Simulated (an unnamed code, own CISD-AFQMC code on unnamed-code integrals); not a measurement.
C2H2, SMILES `C#C` (lower singlet) (charge 0, multiplicity 1). This singlet lies 3.91 eV below the relaxed triplet at the level composite: frozen-core CCSD(T) with HF/cc-pVQZ and the correlation energy extrapolated as X^-3 from cc-pVTZ and cc-pVQZ, plus phaseless AFQMC minus CCSD(T) in cc-pVTZ // B3LYP-D3(BJ)/def2-TZVP (unnamed code).

Cartesian coordinates (Å):
SMILES: C#C
```xyz
4

C      0.5837     0.1264     0.2002
C     -0.5837    -0.1264     0.2727
H      1.6204     0.3510     0.1357
H     -1.6204    -0.3509     0.3371
```
Charge 0, spin multiplicity 1.

Frozen-core energies in cc-pVDZ from the unnamed code at a geometry from B3LYP-D3(BJ)/def2-TZVP; the HF reference has <S^2> = 0.00 and the T1 diagnostic is 0.012.

```json
[
 {"level": "HF", "energy (Ha)": "-76.82598"},
 {"level": "MP2", "energy (Ha)": "-77.08037"},
 {"level": "CCSD", "energy (Ha)": "-77.09758"},
 {"level": "CCSD(T)", "energy (Ha)": "-77.10850"}
]
```

Q: Estimate the energies of CCSDT, CCSDT(Q), phaseless AFQMC, CISD trial (own CISD-AFQMC code on the unnamed code integrals; ±0.39 mHa) and CCSDTQ, and give each level's difference from CCSDTQ.

A: 
```json
[
 {"level": "MP2", "energy (Ha)": "-77.08037", "difference from CCSDTQ (mHa)": "29.41"},
 {"level": "CCSD", "energy (Ha)": "-77.09758", "difference from CCSDTQ (mHa)": "12.21"},
 {"level": "CCSD(T)", "energy (Ha)": "-77.10850", "difference from CCSDTQ (mHa)": "1.29"},
 {"level": "CCSDT", "energy (Ha)": "-77.10890", "difference from CCSDTQ (mHa)": "0.89"},
 {"level": "CCSDT(Q)", "energy (Ha)": "-77.10989", "difference from CCSDTQ (mHa)": "-0.10"},
 {"level": "phaseless AFQMC, CISD trial (own CISD-AFQMC code on the unnamed code integrals; ±0.39 mHa)", "energy (Ha)": "-77.10923", "difference from CCSDTQ (mHa)": "0.55"},
 {"level": "CCSDTQ", "energy (Ha)": "-77.10979", "difference from CCSDTQ (mHa)": "0.00"}
]
```
